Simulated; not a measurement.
# Current against voltage: 1,4-phenylene with isocyanide ends, between Ag atomic chains, part 2 of 3

Is the junction ohmic, and where does the voltage drop?

DFT PBE, plane waves, PAW; relaxation of a junction, electrodes held but for their tips (the session's first sound run).

So far. Step 2 (Relaxing the junction): The largest force component on a free atom ends at 0.029 eV/Å, under the limit of 0.07. The apex atoms end 12.14 Å apart, and their nearest bridge atoms lie at 2.11 Å (Ag–C) and 2.12 Å (Ag–C).

### 3. Current against voltage

This step: DFT PBE, plane waves, PAW; current against voltage, self-consistent under bias.

Vacuum beyond both ends lets the two leads hold different Fermi levels, and the density is solved anew at each bias. Each lead has 16 atoms, since a wire screens slowly.

input.yaml reads:

```yaml
crystal:
  lattice:
    - [9.82, 0.0, 0.0]
    - [0.0, 6.0, 0.0]
    - [0.0, 0.0, 105.9189231589]
  atoms:
    - { symbol: Ag, position: [0.499995531, 0.500000096, 0.0] }
    - { symbol: Ag, position: [0.499995531, 0.500000096, 0.025113548] }
    - { symbol: Ag, position: [0.499995531, 0.500000096, 0.050227097] }
    - { symbol: Ag, position: [0.499995531, 0.500000096, 0.075340645] }
    - { symbol: Ag, position: [0.499995531, 0.500000096, 0.100454193] }
    - { symbol: Ag, position: [0.499995531, 0.500000096, 0.125567742] }
    - { symbol: Ag, position: [0.499995531, 0.500000096, 0.15068129] }
    - { symbol: Ag, position: [0.499995531, 0.500000096, 0.175794839] }
    - { symbol: Ag, position: [0.499995531, 0.500000096, 0.200908387] }
    - { symbol: Ag, position: [0.499995531, 0.500000096, 0.226021935] }
    - { symbol: Ag, position: [0.499995531, 0.500000096, 0.251135484] }
    - { symbol: Ag, position: [0.499995531, 0.500000096, 0.276249032] }
    - { symbol: Ag, position: [0.499995531, 0.500000096, 0.30136258] }
    - { symbol: Ag, position: [0.499995531, 0.500000096, 0.326476129] }
    - { symbol: Ag, position: [0.4451789665, 0.4821985858, 0.3525109659] }
    - { symbol: Ag, position: [0.4870484108, 0.5019281652, 0.3773842113] }
    - { symbol: C, position: [0.5011413045, 0.5068537775, 0.3973034556] }
    - { symbol: "N", position: [0.5007403588, 0.5045547411, 0.4084569336] }
    - { symbol: C, position: [0.5002552233, 0.502270931, 0.4214531684] }
    - { symbol: C, position: [0.3757127475, 0.5010013627, 0.4281393444] }
    - { symbol: C, position: [0.375180511, 0.4989041193, 0.4412190269] }
    - { symbol: C, position: [0.499184529, 0.4981026955, 0.4480047955] }
    - { symbol: C, position: [0.6237451487, 0.4995596218, 0.4413112145] }
    - { symbol: C, position: [0.6242313361, 0.5016404869, 0.4282295633] }
    - { symbol: "N", position: [0.4984464808, 0.4927476473, 0.4609922517] }
    - { symbol: C, position: [0.4974860343, 0.4822774586, 0.4721416473] }
    - { symbol: H, position: [0.2800476052, 0.5015200314, 0.4229121274] }
    - { symbol: H, position: [0.2790472474, 0.497527819, 0.446370339] }
    - { symbol: H, position: [0.7194091052, 0.498721779, 0.4465400523] }
    - { symbol: H, position: [0.7202657925, 0.5026592202, 0.4230613349] }
    - { symbol: Ag, position: [0.4921502017, 0.5219289458, 0.4919999404] }
    - { symbol: Ag, position: [0.4854615882, 0.6455986477, 0.5162253655] }
    - { symbol: Ag, position: [0.499995531, 0.500000096, 0.541347301] }
    - { symbol: Ag, position: [0.499995531, 0.500000096, 0.566460849] }
    - { symbol: Ag, position: [0.499995531, 0.500000096, 0.591574398] }
    - { symbol: Ag, position: [0.499995531, 0.500000096, 0.616687946] }
    - { symbol: Ag, position: [0.499995531, 0.500000096, 0.641801494] }
    - { symbol: Ag, position: [0.499995531, 0.500000096, 0.666915043] }
    - { symbol: Ag, position: [0.499995531, 0.500000096, 0.692028591] }
    - { symbol: Ag, position: [0.499995531, 0.500000096, 0.717142139] }
    - { symbol: Ag, position: [0.499995531, 0.500000096, 0.742255688] }
    - { symbol: Ag, position: [0.499995531, 0.500000096, 0.767369236] }
    - { symbol: Ag, position: [0.499995531, 0.500000096, 0.792482785] }
    - { symbol: Ag, position: [0.499995531, 0.500000096, 0.817596333] }
    - { symbol: Ag, position: [0.499995531, 0.500000096, 0.842709881] }
    - { symbol: Ag, position: [0.499995531, 0.500000096, 0.86782343] }
kpoints:
  mp_grid: { grid: [1, 1, 1] }
scf:
  occupations: { method: fermi_dirac, width: 0.1 }
hamiltonian:
  xc: pbe
output:
  current_voltage:
    leads: [[9, 10], [35, 36]]
    bias: [0.4, 0.8, 1.2, 1.6]
    electrode_ends: [15, 30]
    kmesh: [1, 1]
  write_potential: true
  write_density: true
  volumetric_format: npy
basis:
  ecutwfc: "340 eV"
```

On the command line:

```console
dft run input.yaml --threads 4 --pin off --max-ram 16384MiB --backend cpu --events-out ev --progress --plain --runs-dir out
```

Numbers of over 12 decimals in the logs are rounded to 6 here.

The program printed:

```text
[...]
Crystal: 46 atoms, lattice volume = 6240.743 Å³
Basis set: ecut = 340 eV, 88585 PW (Γ)
Bands: 393, of which v1, the nominal top of the filled ones, is band 327 counted from 1 (326 counted from 0)
Symmetry: 1 space group operations
[...]
k-points: 1
[...]
SCF iter   1: F=—  HF=-245692.116546 eV  |F-HF|=—  |Δ(HF+E_count)|=         —  Δρ=2.24e-3  dr2=7.59e0  ethr=1.77e-3  ⟨swp⟩=8.0  Hψ=1764  notcnv=0  defer=22
[...]
SCF iter  18: F=-245690.984425 eV  HF=-245690.984425 eV  |F-HF|=1.63e-9  |Δ(HF+E_count)|=   2.79e-8  Δρ=3.40e-7  dr2=1.59e-8  ethr=1.53e-11  ⟨swp⟩=21.0  Hψ=2049  notcnv=0
SCF 1 converged in 18 iterations: F = -245690.984425 eV  dr2 = 1.59e-8
[...]
bias +0 V, iteration  1: dr2 4.57e0 eV, mean Fermi level -2.6499 eV
bias +0 V, iteration  2: dr2 9.18e-1 eV, mean Fermi level -2.6770 eV
bias +0 V, iteration  3: dr2 5.80e-3 eV, mean Fermi level -2.6687 eV
bias +0 V, iteration  4: dr2 4.67e-3 eV, mean Fermi level -2.6682 eV
bias +0 V, iteration  5: dr2 1.14e-3 eV, mean Fermi level -2.6702 eV
bias +0 V, iteration  6: dr2 3.81e-4 eV, mean Fermi level -2.6704 eV
bias +0 V, iteration  7: dr2 3.27e-5 eV, mean Fermi level -2.6709 eV
bias +0 V, iteration  8: dr2 5.74e-5 eV, mean Fermi level -2.6708 eV
bias +0 V, iteration  9: dr2 1.23e-5 eV, mean Fermi level -2.6710 eV
bias +0 V, iteration 10: dr2 3.88e-6 eV, mean Fermi level -2.6710 eV
bias +0 V, iteration 11: dr2 1.39e-6 eV, mean Fermi level -2.6710 eV
bias +0 V, iteration 12: dr2 7.58e-7 eV, mean Fermi level -2.6710 eV
bias +0 V, iteration 13: dr2 4.54e-7 eV, mean Fermi level -2.6710 eV
bias +0 V, iteration 14: dr2 4.62e-8 eV, mean Fermi level -2.6710 eV
bias +0.4 V, iteration  1: dr2 3.51e1 eV, mean Fermi level -2.6392 eV
bias +0.4 V, iteration  2: dr2 3.34e0 eV, mean Fermi level -2.6475 eV
bias +0.4 V, iteration  3: dr2 9.53e-1 eV, mean Fermi level -2.6434 eV
bias +0.4 V, iteration  4: dr2 6.40e-2 eV, mean Fermi level -2.6475 eV
bias +0.4 V, iteration  5: dr2 3.23e-2 eV, mean Fermi level -2.6534 eV
bias +0.4 V, iteration  6: dr2 3.54e-3 eV, mean Fermi level -2.6518 eV
bias +0.4 V, iteration  7: dr2 5.62e-3 eV, mean Fermi level -2.6526 eV
bias +0.4 V, iteration  8: dr2 5.02e-4 eV, mean Fermi level -2.6519 eV
bias +0.4 V, iteration  9: dr2 4.10e-4 eV, mean Fermi level -2.6522 eV
bias +0.4 V, iteration 10: dr2 3.38e-4 eV, mean Fermi level -2.6519 eV
bias +0.4 V, iteration 11: dr2 1.04e-4 eV, mean Fermi level -2.6520 eV
bias +0.4 V, iteration 12: dr2 1.44e-4 eV, mean Fermi level -2.6518 eV
bias +0.4 V, iteration 13: dr2 4.30e-5 eV, mean Fermi level -2.6519 eV
bias +0.4 V, iteration 14: dr2 3.81e-6 eV, mean Fermi level -2.6519 eV
bias +0.4 V, iteration 15: dr2 4.99e-6 eV, mean Fermi level -2.6519 eV
bias +0.4 V, iteration 16: dr2 5.90e-7 eV, mean Fermi level -2.6520 eV
bias +0.4 V, iteration 17: dr2 2.73e-7 eV, mean Fermi level -2.6520 eV
bias +0.4 V, iteration 18: dr2 5.84e-8 eV, mean Fermi level -2.6520 eV
bias +0.8 V, iteration  1: dr2 4.83e-3 eV, mean Fermi level -2.6320 eV
bias +0.8 V, iteration  2: dr2 7.97e-4 eV, mean Fermi level -2.6329 eV
bias +0.8 V, iteration  3: dr2 1.24e-4 eV, mean Fermi level -2.6327 eV
bias +0.8 V, iteration  4: dr2 4.85e-5 eV, mean Fermi level -2.6327 eV
bias +0.8 V, iteration  5: dr2 9.94e-6 eV, mean Fermi level -2.6327 eV
bias +0.8 V, iteration  6: dr2 4.49e-6 eV, mean Fermi level -2.6327 eV
bias +0.8 V, iteration  7: dr2 1.36e-6 eV, mean Fermi level -2.6327 eV
bias +0.8 V, iteration  8: dr2 3.53e-7 eV, mean Fermi level -2.6327 eV
bias +0.8 V, iteration  9: dr2 4.58e-8 eV, mean Fermi level -2.6327 eV
bias +1.2 V, iteration  1: dr2 2.87e-3 eV, mean Fermi level -2.6145 eV
bias +1.2 V, iteration  2: dr2 7.71e-4 eV, mean Fermi level -2.6141 eV
bias +1.2 V, iteration  3: dr2 2.41e-4 eV, mean Fermi level -2.6142 eV
bias +1.2 V, iteration  4: dr2 4.35e-4 eV, mean Fermi level -2.6140 eV
bias +1.2 V, iteration  5: dr2 1.58e-4 eV, mean Fermi level -2.6140 eV
bias +1.2 V, iteration  6: dr2 5.25e-5 eV, mean Fermi level -2.6140 eV
bias +1.2 V, iteration  7: dr2 6.54e-6 eV, mean Fermi level -2.6140 eV
bias +1.2 V, iteration  8: dr2 1.93e-6 eV, mean Fermi level -2.6140 eV
bias +1.2 V, iteration  9: dr2 4.35e-7 eV, mean Fermi level -2.6140 eV
bias +1.2 V, iteration 10: dr2 1.54e-7 eV, mean Fermi level -2.6140 eV
bias +1.2 V, iteration 11: dr2 4.78e-8 eV, mean Fermi level -2.6140 eV
bias +1.6 V, iteration  1: dr2 1.12e-2 eV, mean Fermi level -2.5972 eV
bias +1.6 V, iteration  2: dr2 1.52e-3 eV, mean Fermi level -2.5965 eV
bias +1.6 V, iteration  3: dr2 2.45e-4 eV, mean Fermi level -2.5969 eV
bias +1.6 V, iteration  4: dr2 5.32e-5 eV, mean Fermi level -2.5969 eV
bias +1.6 V, iteration  5: dr2 2.34e-5 eV, mean Fermi level -2.5970 eV
bias +1.6 V, iteration  6: dr2 1.33e-5 eV, mean Fermi level -2.5970 eV
bias +1.6 V, iteration  7: dr2 9.87e-6 eV, mean Fermi level -2.5970 eV
bias +1.6 V, iteration  8: dr2 4.86e-6 eV, mean Fermi level -2.5970 eV
bias +1.6 V, iteration  9: dr2 2.02e-6 eV, mean Fermi level -2.5970 eV
bias +1.6 V, iteration 10: dr2 5.43e-7 eV, mean Fermi level -2.5970 eV
bias +1.6 V, iteration 11: dr2 4.70e-8 eV, mean Fermi level -2.5970 eV
transmission: 10 of 61 steps passed
transmission: 14 of 61 steps passed
[...]
transmission: 77 of 77 steps passed
WARN: The output density's exchange-correlation potential varies sharply where the density is thin. Do not read a vacuum level from v_tot or v_xc, or from such a field of the output density. On a cell that repeats whose density bears no net charge and no dipole along the vacuum's axis use v_es (v_loc + v_h of the components); under efield.dipole_correction with no amplitude use v_es + v_field, which holds any externa [...]
SCF converged after 18 iterations
Free energy (F): -245690.984425 eV
[...]
Internal energy: -245690.463946 eV  (E = F + TS)
E sigma→0 (E₀):  -245690.724185 eV
Entropy (-TS):   -0.520479 eV (-11.315 meV/atom)
Fermi energy:    -2.753204 eV
[...]
--- Band table (eV) ---
  k-point 0: bands = [... 323 lower, -3.1437, -3.1379, -2.8856, -2.8825, -2.6197, -2.5742, -2.5490, -2.1823, ... 62 higher]
--- Current–voltage curve ---
  leads      : [9, 10] from 0.00 to 34.58 and [35, 36] from 57.34 to 91.92 Å, reservoirs outside 22.01 and 69.91
  electrodes : end at 39.97 and 52.11 Å
  density    : 481 bands, filled at a thermal energy of 2.585e-2 eV; current at 300 K
  bias (V)   current (A)   every other point   every other energy   edges, levels   drop (V)   electrons moved   misfit (meV)   iterations
        +0      0.0000e0                   -             0.0000e0        0.0000e0     +0.000            0.00e0          172.1   14
      +0.4     2.2126e-7                   -            2.2130e-7        0.0000e0     +0.395           2.20e-2          168.3   18
[...]
+1.6     1.7761e-8                   -            1.7762e-8      1.6761e-14     +1.589           8.27e-2          167.3   11
  At 0 V the conductance is 1.4669e-6 S, 2.4897e12 S/m².
  At 1.2, 1.6 V, more electrons lie in bound states, which couple to no lead and are filled by their side, than have moved since 0 V: before a thin film that holds them the field can be low. See output.current_voltage.electrode_ends.
```

Run time: 57 min. Hardware: 4 threads of Arm Neoverse V1, shared host; peak memory 9.5 GiB.

In the SCF lines HF is the Harris–Foulkes energy and dr2 the Hartree energy of the density residual, in eV; the loop may stop once dr2 is under the threshold and the program's other checks hold. Hψ counts applications of the Hamiltonian.

This step gave:

```yaml
conductance_at_zero_bias: 0.01893 G₀
current_at_the_highest_bias: 0.01776 μA
largest_misfit_of_the_leads: 172.1 meV
```

Cell area 58.920 Å^2. The current through one cell by bias:

```
bias (V)  current through one cell (nA)
   0.000                              0
   0.400                            221
   0.800                            190
   1.200                            181
   1.600                           17.8
```

Bias 0 V. Table of transmission and channels at 0 V by energy, zero at the mean Fermi level:

```
energy (eV)  transmission  channels, lower lead  channels, upper lead
     -0.259        9.6e-5                     1                     1
     -0.233        1.2e-4                     1                     1
     -0.207        1.5e-4                     1                     1
     -0.181        2.0e-4                     1                     1
     -0.155        2.6e-4                     1                     1
     -0.129        3.6e-4                     1                     1
     -0.103        5.1e-4                     1                     1
     -0.078        7.8e-4                     1                     1
     -0.052       0.00132                     1                     1
     -0.026       0.00263                     1                     1
      0.000       0.00729                     1                     1
      0.026        0.0477                     1                     1
      0.052        0.0360                     1                     1
      0.078       0.00650                     1                     1
      0.103       0.00253                     1                     1
      0.129       0.00133                     1                     1
      0.155        8.2e-4                     1                     1
      0.181        5.6e-4                     1                     1
      0.207        4.1e-4                     1                     1
      0.233        3.1e-4                     1                     1
      0.259        2.5e-4                     1                     1
```

Bias 0.8 V. The transmission and channels at 0.8 V by energy, zero at the mean Fermi level:

```
energy (eV)  transmission  channels, lower lead  channels, upper lead
     -0.672        8.5e-5                     1                     1
     -0.620        7.6e-5                     1                     1
     -0.543        1.5e-4                     1                     1
     -0.491        3.3e-4                     1                     1
     -0.414       0.00153                     1                     1
     -0.362        0.0135                     1                     1
     -0.336        0.0803                     1                     1
     -0.284       0.00342                     1                     1
     -0.233        9.7e-4                     1                     1
     -0.155        3.7e-4                     1                     1
     -0.103        2.4e-4                     1                     1
     -0.026        1.6e-4                     1                     1
      0.000        1.4e-4                     1                     1
      0.026        1.3e-4                     1                     1
      0.103        1.0e-4                     1                     1
      0.155        9.2e-5                     1                     1
      0.233        8.2e-5                     1                     1
      0.284        7.7e-5                     1                     1
      0.362        7.4e-5                     1                     1
      0.414        7.2e-5                     1                     1
      0.491        7.2e-5                     1                     1
      0.543        7.3e-5                     1                     1
      0.620        7.6e-5                     1                     1
      0.672        8.0e-5                     1                     1
```

[end of part 2 of 3]

[Logs are printed without paths, hosts, clocks, repeated set-up lines and the standing remarks that a program may print on its own settings, such as how far it seeks lower states.]

[Hosts, paths, dates, database ids (printed as entryN), source tags and the programs' standing remarks are cut or masked in the printed files.]
